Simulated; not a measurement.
**Input and output of a self-consistent single point for a (110) slab of RuAl (cut from a parent of space group no. 221; 10 atoms in the cell) (unnamed code)**

Method: PBE, PAW files (plane waves; the unnamed code).

Input as run:

Input for the unnamed code:
```yaml
crystal:
  lattice:
    - [2.975050, 0.000000, 0.000000]
    - [0.000000, 4.207356, 0.000000]
    - [0.000000, 0.000000, 22.414722]
  atoms:
    - { symbol: Al, position_ang: [1.487525, 1.051839, 7.000006] }
    - { symbol: Ru, position_ang: [0.000000, 3.155517, 7.000006] }
    - { symbol: Al, position_ang: [1.487525, 3.155517, 9.103627] }
    - { symbol: Ru, position_ang: [0.000000, 1.051839, 9.103627] }
    - { symbol: Al, position_ang: [1.487525, 1.051839, 11.207316] }
    - { symbol: Ru, position_ang: [0.000000, 3.155517, 11.207316] }
    - { symbol: Al, position_ang: [1.487525, 3.155517, 13.311005] }
    - { symbol: Ru, position_ang: [0.000000, 1.051839, 13.311005] }
    - { symbol: Al, position_ang: [1.487525, 1.051839, 15.414716] }
    - { symbol: Ru, position_ang: [0.000000, 3.155517, 15.414716] }
basis:
  ecutwfc: 420.0
kpoints:
  mp_grid:
    grid: [7, 5, 1]
hamiltonian:
  xc: pbe
  pseudopotentials:
    paw: { folder: ./paw }
    kind: paw
scf:
  occupations:
    method: fermi_dirac
    width: 0.1
output:
  forces: true
  eigenvalues: true
  stress: true
```

Output, abridged:

```
WARN the atoms were moved onto the symmetric positions of the space group found under crystal.symmetry.tolerance 1.0e-5 (fractional …
WARN dft: RAYON_NUM_THREADS=1 ignored (pool sized by the plan → 1); use --threads N
Pseudopotentials: kind: paw
Pseudopotential: Al, paw, valence charge 3
Pseudopotential: Ru, paw, valence charge 16
Crystal: 10 atoms, lattice volume = 280.567 Å³
Basis set: ecut = 420 eV, 5437 PW (Γ), exchange–correlation on 40×60×300 points (8 copies of the dense FFT grid, shifted against one another)
Bands: 58, of which v1, the nominal top of the filled ones, is band 48 counted from 1 (47 counted from 0)
Symmetry: 8 space group operations
Space group: Pmmm (ITA 47), of the structure as read, at distance tolerance 6.5e-5 Å
k-points: 12 of 35
Initial density: superposition of atomic densities (neutral atoms: chi_scale 0, normalization atom)
Initial wavefunctions: pseudopotential atomic-orbital guess
Eigensolver: davidson
Functional: x = pbe(κ = 0.804, μ = 0.2195149727645171), c = pbe(β = 0.06672455060314922)
SCF iter   1: F=—  HF=-32089.235337 eV  |F-HF|=—  |Δ(HF+E_count)|=         —  Δρ=6.81e-2  dr2=4.56e1  ethr=3.10e-3  ⟨swp⟩=10.2  Hψ=3468  notcnv=0  defer=1
all-band conjugate gradients solve this SCF's bands
preconditioner: auto → LDOS
SCF iter   2: F=—  HF=-32087.421476 eV  |F-HF|=—  |Δ(HF+E_count)|=    1.81e0  Δρ=6.59e-2  dr2=1.69e1  ethr=3.10e-3  ⟨swp⟩=5.9  Hψ=1976  notcnv=0  defer=4
SCF iter   3: F=—  HF=-32084.345029 eV  |F-HF|=—  |Δ(HF+E_count)|=    3.08e0  Δρ=1.11e-2  dr2=1.95e0  ethr=3.10e-3  ⟨swp⟩=4.5  Hψ=1680  notcnv=0  defer=10
SCF iter   4: F=—  HF=-32084.202910 eV  |F-HF|=—  |Δ(HF+E_count)|=   1.42e-1  Δρ=3.28e-3  dr2=8.26e-2  ethr=2.05e-3  ⟨swp⟩=2.9  Hψ=1065  notcnv=0  defer=8
SCF iter   5: F=—  HF=-32084.189352 eV  |F-HF|=—  |Δ(HF+E_count)|=   1.36e-2  Δρ=9.32e-4  dr2=3.53e-3  ethr=8.70e-5  ⟨swp⟩=2.1  Hψ=1107  notcnv=0  defer=8
SCF iter   6: F=—  HF=-32084.190006 eV  |F-HF|=—  |Δ(HF+E_count)|=   6.54e-4  Δρ=3.67e-4  dr2=7.00e-4  ethr=3.72e-6  ⟨swp⟩=3.0  Hψ=1496  notcnv=0  defer=8
SCF iter   7: F=—  HF=-32084.189939 eV  |F-HF|=—  |Δ(HF+E_count)|=   6.71e-5  Δρ=1.16e-4  dr2=4.58e-5  ethr=7.36e-7  ⟨swp⟩=2.1  Hψ=1002  notcnv=0  defer=8
SCF iter   8: F=—  HF=-32084.189900 eV  |F-HF|=—  |Δ(HF+E_count)|=   3.91e-5  Δρ=4.04e-5  dr2=9.04e-6  ethr=4.82e-8  ⟨swp⟩=3.2  Hψ=1493  notcnv=0  defer=8
SCF iter   9: F=—  HF=-32084.189902 eV  |F-HF|=—  |Δ(HF+E_count)|=   2.03e-6  Δρ=6.70e-6  dr2=2.74e-7  ethr=9.52e-9  ⟨swp⟩=2.2  Hψ=981  notcnv=0  defer=8
SCF iter  10: F=-32084.189902 eV  HF=-32084.189902 eV  |F-HF|=1.74e-8  |Δ(HF+E_count)|=   1.92e-7  Δρ=2.56e-6  dr2=1.63e-8  ethr=1.05e-10  ⟨swp⟩=15.5  Hψ=3619  notcnv=0
SCF 1 converged in 10 iterations: F = -32084.189902 eV  dr2 = 1.63e-8
SCF converged after 10 iterations
Free energy (F): -32084.189902 eV
Harris-Foulkes:  -32084.189902 eV  (|F-HF|=1.74e-8)
Internal energy: -32083.878977 eV  (E = F + TS)
E sigma→0 (E₀):  -32084.034440 eV
Entropy (-TS):   -0.310925 eV (-31.093 meV/atom)
Fermi energy:    5.265178 eV
--- Per-component energies (eV) ---
  E_band       = -1623.116988
  E_kinetic    = 2434.077595
  E_local      = -79128.227015  (includes V_loc(G=0)·N_el)
  E_nonlocal   = 2130.771881
  E_hartree    = 37813.962135
  E_xc         = -1041.928941
  E_vxc        = -1224.920814  (∫ρ·V_xc dr)
  E_paw        = -19864.380308  (= ΣΔE_a)
  E_vpaw       = -1462.726279  (= ΣTr[D̂ρ^β])
  E_aug_tail   = 0.003402  (compensation charges beyond the density's cutoff)
  E_ewald      = 25571.842273
  E_smearing   = -0.310925  (= −TS)
  E_closure    = -0.000000  (closes the sum)
  Σ components = -32084.189902   (vs F -32084.189902, Δ=0.00e0)
--- Forces (eV/Å), atoms counted from 1 ---
  atom   1  Al    -0.00000000     0.00000000    -0.17700741
  atom   2  Ru     0.00000000     0.00000000    -0.13178395
  atom   3  Al    -0.00000000     0.00000000    -0.05120037
  atom   4  Ru    -0.00000000     0.00000000     0.00865308
  atom   5  Al     0.00000000     0.00000000     0.00000000
  atom   6  Ru     0.00000000     0.00000000     0.00000000
  atom   7  Al     0.00000000     0.00000000     0.05120037
  atom   8  Ru     0.00000000     0.00000000    -0.00865308
  atom   9  Al     0.00000000     0.00000000     0.17700741
  atom  10  Ru    -0.00000000     0.00000000     0.13178395
  max |Σ_I F_I| component: 5.55e-17 eV/Å
--- Stress (GPa, compression-positive) ---
       -0.233166      -0.000000       0.000000
       -0.000000       0.089432       0.000000
        0.000000       0.000000       1.585521
  P = ⅓ Tr σ = 0.4806 GPa (4.806 kbar)
  The stress holds the Pulay correction. Without it, at fixed plane waves, as pw.x and ABINIT print it: P = 0.4210 GPa
--- Band table (eV; the first three rows and the last of 12) ---
  k-point 0: bands = ["-66.5763", "-66.5685", "-66.5508", "-66.4470", "-66.4470", "-36.6983", "-36.6966", "-36.6472", "-36.6390", "-36.5695", "-36.5611", "-36.5242", "-36.5181", "-36.4889", "-36.4753", "-36.4707", "-36.4354", "-36.4354", "-36.4295", [...]
  k-point 1: bands = ["-66.5741", "-66.5682", "-66.5528", "-66.4472", "-66.4472", "-36.7073", "-36.7047", "-36.6473", "-36.6433", "-36.5627", "-36.5615", "-36.5221", "-36.5178", "-36.4907", "-36.4729", "-36.4682", "-36.4358", "-36.4358", "-36.4288", [...]
  k-point 2: bands = ["-66.5692", "-66.5678", "-66.5573", "-66.4474", "-66.4474", "-36.7244", "-36.7108", "-36.6588", "-36.6408", "-36.5639", "-36.5517", "-36.5179", "-36.5172", "-36.4944", "-36.4686", "-36.4662", "-36.4365", "-36.4365", "-36.4264", [...]
  k-point 11: bands = ["-66.5534", "-66.5522", "-66.5416", "-66.4320", "-66.4320", "-36.7226", "-36.7208", "-36.6991", "-36.6968", "-36.6854", "-36.6355", "-36.6331", "-36.6329", "-36.6186", "-36.5442", "-36.5312", "-36.4499", "-36.4476", [...]
```

The run converged in 10 iterations.

The starting cell has typed, rounded lattice constants, without a prior relaxation at this level. The slab is cut from that crystal, and its faces are unrelaxed. Its lattice was rescaled by up to half a per cent. Spin polarisation is off.
